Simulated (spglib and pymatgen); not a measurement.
# CoMoP in Pnma

Space group Pnma (No. 62); a = 5.782 Å, b = 3.713 Å, c = 6.671 Å, α = 90.00°, β = 90.00°, γ = 90.00°

```
atom  site  symmetry       x       y       z
----  ----  --------  ------  ------  ------
Co      4c       .m.  0.3605  0.2500  0.4332
Mo      4c       .m.  0.0331  0.7500  0.3305
P       4c       .m.  0.2331  0.2500  0.1191
```

**Question.** Expand the sites to the full conventional cell.

**Answer.** 12 atoms, in fractional coordinates:

```
atom       x       y       z
----  ------  ------  ------
Co    0.1395  0.7500  0.9332
Co    0.3605  0.2500  0.4332
Co    0.6395  0.7500  0.5668
Co    0.8605  0.2500  0.0668
Mo    0.0331  0.7500  0.3305
Mo    0.4669  0.2500  0.8305
Mo    0.5331  0.7500  0.1695
Mo    0.9669  0.2500  0.6695
P     0.2331  0.2500  0.1191
P     0.2669  0.7500  0.6191
P     0.7331  0.2500  0.3809
P     0.7669  0.7500  0.8809
```

The structure is the DFT-relaxed one (GGA, GGA+U or r2SCAN) of Materials Project entry mp-22262. By spglib and pymatgen, symprec 0.01 Å.
